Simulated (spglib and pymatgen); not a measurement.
Space group P4/mbm (No. 127); a = 12.352 Å, b = 12.352 Å, c = 4.093 Å, α = 90.00°, β = 90.00°, γ = 90.00°

| atom | site | symmetry | x | y | z |
|---|---|---|---|---|---|
| Sc | 4h | m.2m | 0.3841 | 0.1159 | 0.5000 |
| Sc | 4h | m.2m | 0.1730 | 0.3270 | 0.5000 |
| Sc | 2a | 4/m.. | 0.0000 | 0.0000 | 0.0000 |
| Si | 4g | m.2m | 0.0659 | 0.4341 | 0.0000 |
| Si | 8i | m.. | 0.2004 | 0.1660 | 0.0000 |
| Si | 8j | m.. | 0.0063 | 0.1517 | 0.5000 |
| Ir | 8i | m.. | 0.0191 | 0.2461 | 0.0000 |

Q: List the spots of the zero-order Laue zone for the beam along [101].

A: one of each Friedel pair, out to 0.55 1/Å (kinematic intensities, thin crystal, no double diffraction; above 0.5 % of the strongest):

| hkl | g (1/Å) | d (Å) | I (%) |
|---|---|---|---|
| 1 2 -1 | 0.304 | 3.289 | 1.6 |
| 1 -2 -1 | 0.304 | 3.289 | 1.6 |
| 040 | 0.324 | 3.088 | 100 |
| 1 3 -1 | 0.354 | 2.826 | 11 |
| 1 -3 -1 | 0.354 | 2.826 | 11 |
| 1 4 -1 | 0.414 | 2.417 | 40 |
| 1 -4 -1 | 0.414 | 2.417 | 40 |
| 1 5 -1 | 0.480 | 2.085 | 4.1 |
| 1 -5 -1 | 0.480 | 2.085 | 4.1 |
| 060 | 0.486 | 2.059 | 33 |
| 2 1 -2 | 0.521 | 1.919 | 1.8 |
| 2 -1 -2 | 0.521 | 1.919 | 1.8 |
| 2 2 -2 | 0.540 | 1.853 | 46 |
| 2 -2 -2 | 0.540 | 1.853 | 46 |
| 1 6 -1 | 0.550 | 1.819 | 6.9 |
| 1 -6 -1 | 0.550 | 1.819 | 6.9 |

The structure is the DFT-relaxed one (GGA, GGA+U or r2SCAN) of Materials Project entry mp-1195748. (spglib and pymatgen; tolerance 0.01 Å.)
